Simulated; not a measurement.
**trans-(CH=CH)3 chain with direct metal-carbon ends, between Ni atomic chains**

Wanted: the relaxed junction, T(E), conductance and thermopower.

Main program and level: unnamed code; DFT PBE, plane waves, PAW; relaxation of a junction, electrodes held but for their tips, in the first sound run; inputs show where later runs differ.

### Step 1. The structure

The cell holds 24 atoms: 12 Ni, 6 C and 6 H. Its edges and angles: a = 10.120 Å, b = 7.000 Å, c = 33.467 Å, α = 90.0°, β = 90.0°, γ = 90.0°. Electrodes: Ni atomic chain; the apex atoms were set 9.487 Å apart; the free molecule is C=C/C=C/C=C. Regions: lower lead, 6 atoms (6 Ni); bridge, 12 atoms (6 C and 6 H); upper lead, 6 atoms (6 Ni). Vacuum lies along a and b. The structure is stacked along c, and the current runs across the ab planes.

### Step 2. Relaxation of the scattering region

The bridge and the electrodes' tips relax, while 8 atoms stay at the lead's spacing, so that the ends still repeat as a lead. A lower cutoff serves here, since only the geometry is wanted.

input.yaml

```yaml
crystal:
  lattice:
    - [10.12, 0.0, 0.0]
    - [0.0, 7.0, 0.0]
    - [0.0, 0.0, 33.4667801146]
  atoms:
    - { symbol: Ni, position: [0.499999946, 0.500001437, 0.0], spin: 1.0 }
    - { symbol: Ni, position: [0.499999946, 0.500001437, 0.065139221], spin: 1.0 }
    - { symbol: Ni, position: [0.499999946, 0.500001437, 0.130278443], spin: 1.0 }
    - { symbol: Ni, position: [0.499999946, 0.500001437, 0.195417664], spin: 1.0 }
    - { symbol: Ni, position: [0.499999946, 0.500001437, 0.260556886], spin: 1.0 }
    - { symbol: Ni, position: [0.499999946, 0.500001437, 0.325696107], spin: 1.0 }
    - { symbol: C, position: [0.427768021, 0.499999592, 0.379068833] }
    - { symbol: C, position: [0.50785218, 0.499999079, 0.4108818] }
    - { symbol: C, position: [0.459714616, 0.500000432, 0.451513749] }
    - { symbol: C, position: [0.540285367, 0.500000636, 0.483347038] }
    - { symbol: C, position: [0.492147792, 0.50000128, 0.523978973] }
    - { symbol: C, position: [0.572231934, 0.500001317, 0.555791953] }
    - { symbol: H, position: [0.32093711, 0.499999596, 0.381922774] }
    - { symbol: H, position: [0.614267934, 0.499998514, 0.406233678] }
    - { symbol: H, position: [0.353083434, 0.500001151, 0.455695713] }
    - { symbol: H, position: [0.646916552, 0.500000181, 0.479165022] }
    - { symbol: H, position: [0.385732004, 0.500001239, 0.528627038] }
    - { symbol: H, position: [0.67906289, 0.500001486, 0.552938016] }
    - { symbol: Ni, position: [0.499999946, 0.500001437, 0.609164671], spin: 1.0 }
    - { symbol: Ni, position: [0.499999946, 0.500001437, 0.674303893], spin: 1.0 }
    - { symbol: Ni, position: [0.499999946, 0.500001437, 0.739443114], spin: 1.0 }
    - { symbol: Ni, position: [0.499999946, 0.500001437, 0.804582336], spin: 1.0 }
    - { symbol: Ni, position: [0.499999946, 0.500001437, 0.869721557], spin: 1.0 }
    - { symbol: Ni, position: [0.499999946, 0.500001437, 0.934860779], spin: 1.0 }
magnetization:
  spin_polarized: true
kpoints:
  mp_grid: { grid: [1, 1, 1] }
scf:
  occupations: { method: fermi_dirac, width: 0.1 }
hamiltonian:
  xc: pbe
relax:
  constraints: [{ sites: [0, 1, 2, 3, 20, 21, 22, 23] }]
  f_tol: 0.07
  max_steps: 30
basis:
  ecutwfc: "340 eV"
```

Command:

```console
> dft run input.yaml --threads 8 --pin off --max-ram 16384MiB --backend cpu --events-out ev --progress --plain --runs-dir out
```

Numbers of over 12 decimals in the logs are rounded to 6 here.

Log:

```text
Warning: the atoms were moved onto the symmetric positions of the space group found under crystal.symmetry.tolerance 1.0e-5 (fractional; no operation is sought that the atoms, as they stand in a round, miss by more than twice it, and no atom is moved by as much as it), and the run uses the moved positions. Before a round's move an operation carried an atom to 3.35e-5 Å from where it should land, the largest such dist [...]
Warning: basis.ecutwfc = 340 eV is below the records' recommended 420 eV, and the density's cutoff is lower with it unless basis.ecutrho_ratio is high enough to keep the records' density cutoff: compare with a run at a higher cutoff
Engine: dft, aarch64-unknown-linux-gnu
Pseudopotentials: kind: paw
Pseudopotential: Ni, paw, valence charge 18, recommended cutoff 420 eV (normal), Ni.paw
Pseudopotential: C, paw, valence charge 4, recommended cutoff 420 eV (normal), C.paw
Pseudopotential: H, paw, valence charge 1, recommended cutoff 420 eV (normal), H.paw
Functional definition: PBE
  parameter kappa = 0.804
  parameter beta = 0.066725
  exchange = pbe_x(kappa = kappa, mu = beta*pi^2/3)
  correlation = pbe_c(beta = beta)
Crystal: 24 atoms, lattice volume = 2370.787 Å³
Basis set: ecut = 340 eV, 33799 PW (Γ), exchange–correlation on 128×90×432 points (8 copies of the dense FFT grid, shifted against one another)
Bands: 155, of which v1, the nominal top of the filled ones, is band 123 counted from 1 (122 counted from 0)
Symmetry: 4 space group operations
Space group: P2/m (ITA 10), of the structure as read, at distance tolerance 1.3e-4 Å
Magnetic group: BNS 10.42 (UNI 49), of the structure as read, at distance tolerance 1.3e-4 Å
k-points: 1
Non-local potential: Ni, projectors of the file, l = 0: 3, l = 1: 2, l = 2: 3, l = 3: 1
Non-local potential: C, projectors of the file, l = 0: 2, l = 1: 2, l = 2: 1
Non-local potential: H, projectors of the file, l = 0: 2, l = 1: 1
PAW form: soft (Blöchl's): semilocal exchange-correlation on the pseudo side does not see the compensation charge
PAW one-centre angular grid: Ni, 590 points (default); XC on 64 Gauss nodes
PAW one-centre angular grid: C, 110 points (default); XC on 64 Gauss nodes
PAW one-centre angular grid: H, 110 points (default); XC on 64 Gauss nodes
Initial density: superposition of atomic densities (neutral atoms: chi_scale 0, normalization atom)
Starting moments: Σ|m| = 12 μB on 12 of 24 sites
Initial wavefunctions: pseudopotential atomic-orbital guess
Functional: x = pbe(κ = 0.804, μ = 0.219515), c = pbe(β = 0.066725)
SCF iter   1: F=—  HF=-71637.764114 eV  |F-HF|=—  |Δ(HF+E_count)|=         —  Δρ=2.88e-2 (↑2.88e-2 ↓1.74e-2)  dr2=6.02e1  dr2_m=2.63e0  M=14.921 μB ∫|m|=15.287 μB  β_m=0.30  ethr=3.10e-3  ⟨swp⟩=7.5  Hψ=1355  notcnv=0  defer=6
Mixer restart at iter 1: flushing history
preconditioner: auto → LDOS  [metal: Δε(μ)=0.029 eV  Ē_g=5.526 eV  σ=0.100 eV  W_gap=0.07  n_scr=244 (ndim 8)  ℏωp=9.2 eV  f_vac=0.728  D(μ)=49.87/eV (n_scr^D=302)]
spin=Collinear: LDOS preconditioning applied to the charge; magnetization (m = ρ↑ − ρ↓) channel mixes plain (no charge-response kernel on spin).
SCF iter   2: F=—  HF=-71637.450180 eV  |F-HF|=—  |Δ(HF+E_count)|=   3.14e-1  Δρ=1.64e-2 (↑1.64e-2 ↓1.22e-2)  dr2=2.40e1  dr2_m=1.73e0  M=15.341 μB ∫|m|=15.736 μB  β_m=0.51  ethr=3.10e-3  ⟨swp⟩=3.0  Hψ=572  notcnv=0  defer=20
SCF iter   3: F=—  HF=-71640.874508 eV  |F-HF|=—  |Δ(HF+E_count)|=    3.42e0  Δρ=4.57e-3 (↑3.81e-3 ↓4.57e-3)  dr2=3.14e0  dr2_m=6.08e-2  M=14.468 μB ∫|m|=14.980 μB  β_m=0.53  ethr=3.10e-3  ⟨swp⟩=3.5  Hψ=624  notcnv=0  defer=23
SCF iter   4: F=—  HF=-71641.683905 eV  |F-HF|=—  |Δ(HF+E_count)|=   8.09e-1  Δρ=2.47e-3 (↑2.47e-3 ↓2.16e-3)  dr2=5.16e-1  dr2_m=6.87e-2  M=14.267 μB ∫|m|=14.879 μB  β_m=0.70  ethr=1.28e-3  ⟨swp⟩=4.0  Hψ=540  notcnv=0  defer=21
SCF iter   5: F=—  HF=-71641.905046 eV  |F-HF|=—  |Δ(HF+E_count)|=   2.21e-1  Δρ=2.39e-3 (↑8.61e-4 ↓2.39e-3)  dr2=1.09e-1  dr2_m=5.03e-2  M=13.929 μB ∫|m|=14.539 μB  β_m=0.85  ethr=2.10e-4  ⟨swp⟩=2.5  Hψ=493  notcnv=0  defer=21
SCF iter   6: F=—  HF=-71641.956092 eV  |F-HF|=—  |Δ(HF+E_count)|=         —  Δρ=1.52e-3 (↑4.14e-4 ↓1.52e-3)  dr2=4.49e-2  dr2_m=1.13e-2  M=13.885 μB ∫|m|=14.463 μB  β_m=0.85  ethr=4.43e-5  ⟨swp⟩=2.0  Hψ=539  notcnv=0  defer=21
SCF iter   7: F=—  HF=-71641.962437 eV  |F-HF|=—  |Δ(HF+E_count)|=   6.34e-3  Δρ=8.77e-4 (↑4.08e-4 ↓8.77e-4)  dr2=2.53e-2  dr2_m=2.09e-3  M=13.892 μB ∫|m|=14.463 μB  β_m=0.71  ethr=1.82e-5  ⟨swp⟩=2.0  Hψ=492  notcnv=0  defer=21
SCF iter   8: F=—  HF=-71641.959398 eV  |F-HF|=—  |Δ(HF+E_count)|=   3.04e-3  Δρ=3.48e-4 (↑1.28e-4 ↓3.48e-4)  dr2=2.10e-3  dr2_m=6.09e-4  M=13.889 μB ∫|m|=14.464 μB  β_m=0.74  ethr=1.03e-5  ⟨swp⟩=2.0  Hψ=496  notcnv=0  defer=21
SCF iter   9: F=—  HF=-71641.960522 eV  |F-HF|=—  |Δ(HF+E_count)|=   1.12e-3  Δρ=1.23e-4 (↑4.58e-5 ↓1.23e-4)  dr2=4.40e-4  dr2_m=9.44e-5  M=13.882 μB ∫|m|=14.456 μB  β_m=0.66  ethr=8.54e-7  ⟨swp⟩=2.0  Hψ=443  notcnv=0  defer=21
SCF iter  10: F=—  HF=-71641.960604 eV  |F-HF|=—  |Δ(HF+E_count)|=   8.23e-5  Δρ=3.33e-5 (↑1.94e-5 ↓3.33e-5)  dr2=2.25e-5  dr2_m=8.36e-6  M=13.881 μB ∫|m|=14.454 μB  β_m=0.75  ethr=1.79e-7  ⟨swp⟩=2.0  Hψ=457  notcnv=0  defer=21
SCF iter  11: F=—  HF=-71641.960619 eV  |F-HF|=—  |Δ(HF+E_count)|=   1.46e-5  Δρ=7.92e-5 (↑7.17e-6 ↓7.92e-5)  dr2=2.10e-4  dr2_m=3.17e-5  M=13.881 μB ∫|m|=14.454 μB  β_m=0.78  ethr=9.15e-9  ⟨swp⟩=2.0  Hψ=491  notcnv=0  defer=21
SCF iter  12: F=-71641.960596 eV  HF=-71641.960622 eV  |F-HF|=2.66e-5  |Δ(HF+E_count)|=   3.10e-6  Δρ=2.68e-5 (↑2.89e-6 ↓2.68e-5)  dr2=3.00e-5  dr2_m=3.98e-6  M=13.882 μB ∫|m|=14.454 μB  ethr=9.15e-9  ⟨swp⟩=2.0  Hψ=724  notcnv=0
SCF 1 converged in 12 iterations: F = -71641.960596 eV  dr2 = 3.00e-5
  greatest PAW one-centre occupation: 1.002 electrons in one spin orbital (limit 2), on the Ni atom at site 3 (counted from 0), in its partial waves of l = 1
relax step   1: F+E_penalty+E_count = -71641.96059550 eV  Δ(F+E_penalty+E_count) = +0.000e0 eV  max|allowed force component| = 2.025e0 eV/Å  Δτ_max = 0.0000 Å  (12 SCF iters, dr2 threshold 1.00e-4 eV, accepted)
Initial density: handed on by an earlier stage of this run
Starting moments: Σ|m| = 12 μB on 12 of 24 sites; this step starts from the density that it was given
Initial wavefunctions: those handed on with the density
iter 1 solved again at ethr=8.87e-5 eV; its pass at ethr=3.10e-3 eV (dr2=2.18e-1 eV) is discarded
[...]
SCF iter   9: F=—  HF=-71642.755779 eV  |F-HF|=—  |Δ(HF+E_count)|=   1.83e-6  Δρ=8.04e-6 (↑3.27e-6 ↓8.04e-6)  dr2=5.74e-7  dr2_m=3.56e-7  M=13.520 μB ∫|m|=14.181 μB  β_m=0.99  ethr=3.23e-10  ⟨swp⟩=2.0  Hψ=563  notcnv=0  defer=24
SCF iter  10: F=—  HF=-71642.755780 eV  |F-HF|=—  |Δ(HF+E_count)|=   1.11e-6  Δρ=7.26e-6 (↑1.64e-6 ↓7.26e-6)  dr2=3.66e-7  dr2_m=2.93e-7  M=13.520 μB ∫|m|=14.181 μB  β_m=0.99  ethr=2.33e-10  ⟨swp⟩=2.0  Hψ=535  notcnv=0  defer=24
SCF iter  11: F=—  HF=-71642.755781 eV  |F-HF|=—  |Δ(HF+E_count)|=   7.40e-7  Δρ=6.69e-6 (↑9.37e-7 ↓6.69e-6)  dr2=2.26e-7  dr2_m=2.47e-7  M=13.520 μB ∫|m|=14.181 μB  β_m=1.00  ethr=1.49e-10  ⟨swp⟩=2.0  Hψ=515  notcnv=0  defer=24
SCF iter  12: F=—  HF=-71642.755783 eV  |F-HF|=—  |Δ(HF+E_count)|=   2.34e-6  Δρ=5.55e-6 (↑2.41e-6 ↓5.55e-6)  dr2=4.93e-7  dr2_m=1.76e-7  M=13.520 μB ∫|m|=14.181 μB  β_m=1.00  ethr=9.17e-11  ⟨swp⟩=2.5  Hψ=571  notcnv=0  defer=24
SCF iter  13: F=—  HF=-71642.755785 eV  |F-HF|=—  |Δ(HF+E_count)|=   2.04e-6  Δρ=4.37e-6 (↑2.30e-6 ↓4.37e-6)  dr2=2.07e-7  dr2_m=1.35e-7  M=13.520 μB ∫|m|=14.181 μB  β_m=1.00  ethr=9.17e-11  ⟨swp⟩=3.0  Hψ=606  notcnv=0  defer=24
SCF iter  14: F=—  HF=-71642.755786 eV  |F-HF|=—  |Δ(HF+E_count)|=   8.63e-7  Δρ=3.50e-6 (↑1.28e-6 ↓3.50e-6)  dr2=1.45e-7  dr2_m=5.65e-8  M=13.520 μB ∫|m|=14.182 μB  β_m=1.00  ethr=8.40e-11  ⟨swp⟩=2.0  Hψ=569  notcnv=0  defer=24
SCF iter  15: F=—  HF=-71642.755786 eV  |F-HF|=—  |Δ(HF+E_count)|=   4.83e-7  Δρ=2.67e-6 (↑1.27e-6 ↓2.67e-6)  dr2=1.15e-7  dr2_m=3.16e-8  M=13.520 μB ∫|m|=14.181 μB  β_m=1.00  ethr=5.88e-11  ⟨swp⟩=2.5  Hψ=576  notcnv=0  defer=24
SCF iter  16: F=—  HF=-71642.755786 eV  |F-HF|=—  |Δ(HF+E_count)|=   1.29e-7  Δρ=1.87e-6 (↑6.70e-7 ↓1.87e-6)  dr2=6.88e-8  dr2_m=1.48e-8  M=13.520 μB ∫|m|=14.182 μB  β_m=1.00  ethr=4.66e-11  ⟨swp⟩=2.0  Hψ=564  notcnv=0  defer=24
SCF iter  17: F=—  HF=-71642.755786 eV  |F-HF|=—  |Δ(HF+E_count)|=   8.09e-8  Δρ=1.65e-6 (↑7.51e-7 ↓1.65e-6)  dr2=6.72e-8  dr2_m=7.77e-9  M=13.520 μB ∫|m|=14.182 μB  β_m=0.87  ethr=2.80e-11  ⟨swp⟩=2.0  Hψ=570  notcnv=0  defer=24
SCF iter  18: F=—  HF=-71642.755787 eV  |F-HF|=—  |Δ(HF+E_count)|=   5.69e-8  Δρ=6.96e-7 (↑3.50e-7 ↓6.96e-7)  dr2=1.17e-8  dr2_m=1.71e-9  M=13.520 μB ∫|m|=14.182 μB  β_m=0.77  ethr=2.73e-11  ⟨swp⟩=2.0  Hψ=545  notcnv=0  defer=24
SCF iter  19: F=—  HF=-71642.755787 eV  |F-HF|=—  |Δ(HF+E_count)|=   4.96e-9  Δρ=1.68e-6 (↑1.94e-7 ↓1.68e-6)  dr2=1.03e-7  dr2_m=1.74e-8  M=13.520 μB ∫|m|=14.182 μB  β_m=0.88  ethr=4.76e-12  ⟨swp⟩=2.0  Hψ=544  notcnv=0  defer=24
SCF iter  20: F=-71642.755787 eV  HF=-71642.755787 eV  |F-HF|=4.10e-8  |Δ(HF+E_count)|=   1.14e-9  Δρ=1.12e-6 (↑9.90e-8 ↓1.12e-6)  dr2=4.46e-8  dr2_m=7.68e-9  M=13.520 μB ∫|m|=14.182 μB  ethr=4.76e-12  ⟨swp⟩=1.0  Hψ=633  notcnv=0
SCF 7 converged in 20 iterations: F = -71642.755787 eV  dr2 = 4.46e-8
relax step   7: F+E_penalty+E_count = -71642.75578650 eV  Δ(F+E_penalty+E_count) = -3.767e-3 eV  max|allowed force component| = 2.779e-2 eV/Å  Δτ_max = 0.0237 Å  (20 SCF iters, accepted)
SCF converged after 20 iterations
Magnetization: 13.5197 μB (129.7599 up, 116.2401 down)
Absolute magnetization: 14.1835 μB (∫|ρ↑−ρ↓|, with the PAW one-centre terms)
Spin contamination: 0.1602 ħ² per cell (⟨S²⟩ above its minimum at these occupations)
Per-site moments (μB) at R_I (Å): [(1.107898, 0.899250), (1.095630, 0.899250), (1.116415, 0.899250), (1.101518, 0.899250), (1.054996, 0.943949), (0.827112, 0.768575), (0.010956, 0.454223), (0.00794106, 0.452849), (0.00963164, 0.452904), (0.00963164, 0.452904), (0.00794106, 0.452849), (0.010956, 0.454223), (-0.000884585, 0.454223), (0.000540945, 0.452849), (-0.000391145, 0.452904), (-0.000391145, 0.452904), (0.000540945, 0.452849), (-0.000884585, 0.454223), (0.827112, 0.768575), (1.054996, 0.943949), (1.101518, 0.899250), (1.116415, 0.899250), (1.095630, 0.899250), (1.107898, 0.899250)]
Free energy (F): -71642.755787 eV
Harris-Foulkes:  -71642.755787 eV  (|F-HF|=4.10e-8)
Internal energy: -71641.542429 eV  (E = F + TS)
E sigma→0 (E₀):  -71642.149108 eV
Entropy (-TS):   -1.213358 eV (-50.557 meV/atom)
Fermi energy:    -3.267824 eV
--- Per-component energies (eV) ---
  E_band       = -8183.506919
  E_kinetic    = 3973.796380
  E_local      = -114772.121670  (includes V_loc(G=0)·N_el)
  E_nonlocal   = 7929.964598
  E_hartree    = 51443.036285
  E_xc         = -1304.256063
  E_vxc        = -1661.127119  (∫ρ·V_xc dr)
  E_paw        = -20258.248198  (= ΣΔE_a)
  E_vpaw       = -6540.082476  (= ΣTr[D̂ρ^β])
  E_aug_tail   = -0.014763  (compensation charges beyond the density's cutoff)
  E_ewald      = 1346.301002
  E_smearing   = -1.213358  (= −TS)
  E_closure    = 0.000000  (closes the sum)
  Σ components = -71642.755787   (vs F -71642.755787, Δ=0.00e0)
--- Forces (eV/Å), atoms counted from 1 ---
  atom   1  Ni     0.00605895    -0.00000000    -0.01034623
  atom   2  Ni     0.00811594     0.00000000     0.00998310
  atom   3  Ni    -0.07368428    -0.00000000     0.09557744
  atom   4  Ni     0.08357762     0.00000000     0.74707005
  atom   5  Ni     0.01316554    -0.00000000     0.00315878
  atom   6  Ni    -0.00935828     0.00000000    -0.02779438
  atom   7  C      0.01648957     0.00000000     0.00345863
  atom   8  C     -0.01694197    -0.00000000     0.01872570
  atom   9  C     -0.00532206    -0.00000000    -0.02020751
  atom  10  C      0.00532206     0.00000000     0.02020751
  atom  11  C      0.01694197     0.00000000    -0.01872570
  atom  12  C     -0.01648957    -0.00000000    -0.00345863
  atom  13  H     -0.01345231    -0.00000000    -0.00613831
  atom  14  H      0.00212406     0.00000000     0.00844313
  atom  15  H      0.01191010    -0.00000000     0.00772755
  atom  16  H     -0.01191010     0.00000000    -0.00772755
  atom  17  H     -0.00212406    -0.00000000    -0.00844313
  atom  18  H      0.01345231     0.00000000     0.00613831
  atom  19  Ni     0.00935828    -0.00000000     0.02779438
  atom  20  Ni    -0.01316554     0.00000000    -0.00315878
  atom  21  Ni    -0.08357762    -0.00000000    -0.74707005
  atom  22  Ni     0.07368428     0.00000000    -0.09557744
  atom  23  Ni    -0.00811594    -0.00000000    -0.00998310
  atom  24  Ni    -0.00605895     0.00000000     0.01034623
  max |Σ_I F_I| component: 1.73e-16 eV/Å
--- Relaxed structure (7 steps of the walk, 7 accepted, 0 SCFs on fresh bases) ---
  F+E_penalty+E_count = -71642.75578650 eV   max|allowed force component| = 2.779e-2 eV/Å
  atoms:
    - { symbol: Ni, position: [0.500000, 0.5, -3.749999992243754e-9] }
    - { symbol: Ni, position: [0.500000, 0.5, 0.06513921775] }
    - { symbol: Ni, position: [0.500000, 0.5, 0.130278] }
    - { symbol: Ni, position: [0.500000, 0.5, 0.19541766075] }
    - { symbol: Ni, position: [0.436279, 0.5, 0.261434] }
    - { symbol: Ni, position: [0.533408, 0.5, 0.323182] }
    - { symbol: C, position: [0.461004, 0.5, 0.374370] }
    - { symbol: C, position: [0.528305, 0.5, 0.410350] }
    - { symbol: C, position: [0.467033, 0.5, 0.449265] }
    - { symbol: C, position: [0.532967, 0.5, 0.485595] }
    - { symbol: C, position: [0.471695, 0.5, 0.524511] }
    - { symbol: C, position: [0.538996, 0.5, 0.560491] }
    - { symbol: H, position: [0.352337, 0.5, 0.376047] }
    - { symbol: H, position: [0.636784, 0.5, 0.410346] }
    - { symbol: H, position: [0.358551, 0.5, 0.449725] }
    - { symbol: H, position: [0.641449, 0.5, 0.485136] }
    - { symbol: H, position: [0.363216, 0.5, 0.524515] }
    - { symbol: H, position: [0.647663, 0.5, 0.558814] }
    - { symbol: Ni, position: [0.466592, 0.5, 0.611679] }
    - { symbol: Ni, position: [0.563721, 0.5, 0.673426] }
    - { symbol: Ni, position: [0.500000, 0.5, 0.73944311075] }
    - { symbol: Ni, position: [0.500000, 0.5, 0.804582] }
    - { symbol: Ni, position: [0.500000, 0.5, 0.869722] }
    - { symbol: Ni, position: [0.500000, 0.5, 0.93486077525] }
```

It took 54 s on 8 threads of Arm Neoverse V2, shared host; peak memory 2 GiB.

Step by step:

```csv
step,energy less that of the first step (eV),largest force component (eV/Å)
1,0.0000,2.0248
2,-0.1814,1.1862
3,-0.5148,0.3972
4,-0.6834,0.2845
5,-0.7661,0.2412
6,-0.7914,0.1170
7,-0.7952,0.0278
```

The run keeps the 4 symmetry operations that it works with, so distortions that break them were not tested.

The atoms that moved most (Å):

```csv
atom,dx,dy,dz,length
Ni20,0.645,0.000,-0.029,0.646
Ni5,-0.645,0.000,0.029,0.646
H13,0.318,0.000,-0.197,0.374
H18,-0.318,0.000,0.197,0.374
C7,0.336,0.000,-0.157,0.371
C12,-0.336,0.000,0.157,0.371
Ni6,0.338,0.000,-0.084,0.348
Ni19,-0.338,0.000,0.084,0.348
```

The relaxed structure:

```cif
data_structure
_symmetry_space_group_name_H-M 'P 1'
_symmetry_Int_Tables_number 1
_cell_length_a 10.1200
_cell_length_b 7.0000
_cell_length_c 33.4668
_cell_angle_alpha 90.000
_cell_angle_beta 90.000
_cell_angle_gamma 90.000
_cell_volume 2370.79
loop_
_atom_site_label
_atom_site_type_symbol
_atom_site_fract_x
_atom_site_fract_y
_atom_site_fract_z
_atom_site_occupancy
Ni1 Ni 0.50000 0.50000 0.00000 1
Ni2 Ni 0.50000 0.50000 0.06514 1
Ni3 Ni 0.50000 0.50000 0.13028 1
Ni4 Ni 0.50000 0.50000 0.19542 1
Ni5 Ni 0.43628 0.50000 0.26143 1
Ni6 Ni 0.53341 0.50000 0.32318 1
C7 C 0.46100 0.50000 0.37437 1
C8 C 0.52830 0.50000 0.41035 1
C9 C 0.46703 0.50000 0.44927 1
C10 C 0.53297 0.50000 0.48560 1
C11 C 0.47170 0.50000 0.52451 1
C12 C 0.53900 0.50000 0.56049 1
H13 H 0.35234 0.50000 0.37605 1
H14 H 0.63678 0.50000 0.41035 1
H15 H 0.35855 0.50000 0.44973 1
H16 H 0.64145 0.50000 0.48514 1
H17 H 0.36322 0.50000 0.52452 1
H18 H 0.64766 0.50000 0.55881 1
Ni19 Ni 0.46659 0.50000 0.61168 1
Ni20 Ni 0.56372 0.50000 0.67343 1
Ni21 Ni 0.50000 0.50000 0.73944 1
Ni22 Ni 0.50000 0.50000 0.80458 1
Ni23 Ni 0.50000 0.50000 0.86972 1
Ni24 Ni 0.50000 0.50000 0.93486 1
```

This step gave:

```yaml
energy_at_zero_smearing: -71642.1491 eV
total_moment: 13.52 μB
absolute_moment: 14.18 μB
```

Site moment by atom:

```csv
atom,site moment (μB)
Ni1,1.11
Ni2,1.10
Ni3,1.12
Ni4,1.10
Ni5,1.05
Ni6,0.83
C7,0.01
C8,0.01
C9,0.01
C10,0.01
C11,0.01
C12,0.01
H13,0.00
H14,0.00
H15,0.00
H16,0.00
H17,0.00
H18,0.00
Ni19,0.83
Ni20,1.05
Ni21,1.10
Ni22,1.12
Ni23,1.10
Ni24,1.11
```

The largest force component on a free atom ends at 0.028 eV/Å, under the limit of 0.07. The apex atoms end 9.68 Å apart, and their nearest bridge atoms lie at 1.86 Å (Ni–C) and 1.86 Å (Ni–C).

(Part 1 of 3 ends here.)

[Logs are printed without paths, hosts, clocks, repeated set-up lines and the standing remarks that a program may print on its own settings, such as how far it seeks lower states.]

[Hosts, paths, dates, database ids (printed as entryN), source tags and the programs' standing remarks are cut or masked in the printed files.]
